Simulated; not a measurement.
Starting geometry of a relaxation: Al2(mu-Me)2H4 (intended: bonds 1 Al–Al, 4 Al–C, 4 Al–H, 6 C–H), every atom displaced at random, sigma 0.20 A.

```xyz
14

Al     1.4069    -0.0830     0.2110
Al    -1.3701    -0.1065     0.4398
C     -0.0263     1.6331    -0.1717
H      0.9835     2.4297    -0.0982
H     -1.0151     2.3417    -0.3654
H      0.1791     1.8704    -1.3057
H      1.5269     0.0832     1.8888
H      2.3158    -0.1173    -0.1735
C     -0.0575    -1.5346     0.1594
H     -0.9771    -2.6385    -0.1581
H      0.8738    -2.3754     0.1271
H      0.1065    -1.6724    -1.0132
H     -1.7143     0.1369     1.6411
H     -2.2321     0.0328    -1.1814
```
Charge 0, spin multiplicity 1.

Method: PBE0/def2-TZVP, restricted as run.

After 10 energy evaluations the energy has fallen by 282.4 kcal/mol and the intended bonds are there. Against the start: Newly counted as bonds: Al2–H14 (1.84 → 1.58 Å), C3–H4 (1.29 → 1.10 Å), C9–H10 (1.47 → 1.10 Å). The end point (C2v): minimum.

Final geometry:
Distances (Å): Al1–Al2 2.561, Al1–C3 2.130, Al1–H7 1.585, Al1–H8 1.583, Al1–C9 2.130, Al2–C3 2.130, Al2–C9 2.130, Al2–H13 1.585, Al2–H14 1.583, C3–H4 1.100, C3–H5 1.100, C3–H6 1.091, C9–H10 1.100, C9–H11 1.100, C9–H12 1.091; angles (°): Al2–Al1–C3 53.0, Al2–Al1–H7 110.0, Al2–Al1–H8 126.3, Al2–Al1–C9 53.1, C3–Al1–H7 109.1, C3–Al1–H8 104.6, C3–Al1–C9 104.1, H7–Al1–H8 123.7, H7–Al1–C9 109.1, H8–Al1–C9 104.6, Al1–Al2–C3 53.0, Al1–Al2–C9 53.0, Al1–Al2–H13 110.0, Al1–Al2–H14 126.4, C3–Al2–C9 104.1, C3–Al2–H13 109.1, C3–Al2–H14 104.6, C9–Al2–H13 109.1, C9–Al2–H14 104.6, H13–Al2–H14 123.7, Al1–C3–Al2 73.9, Al1–C3–H4 81.3, Al1–C3–H5 140.9, Al1–C3–H6 108.8, Al2–C3–H4 140.8, Al2–C3–H5 81.3, Al2–C3–H6 108.9, H4–C3–H5 100.8, H4–C3–H6 107.6, H5–C3–H6 107.6, Al1–C9–Al2 73.9, Al1–C9–H10 140.8, Al1–C9–H11 81.3, Al1–C9–H12 108.9, Al2–C9–H10 81.3, Al2–C9–H11 140.9, Al2–C9–H12 108.8, H10–C9–H11 100.8, H10–C9–H12 107.6, H11–C9–H12 107.6.

Bonds are judged by distance (1.2 times the sum of covalent radii, 1.32 for bridging hydrogen, 1.5 where pieces are held stiffly; atoms across a flat four-ring of two O, N, S or halogen bridges, and doubly bridged s-block atoms, are not joined).
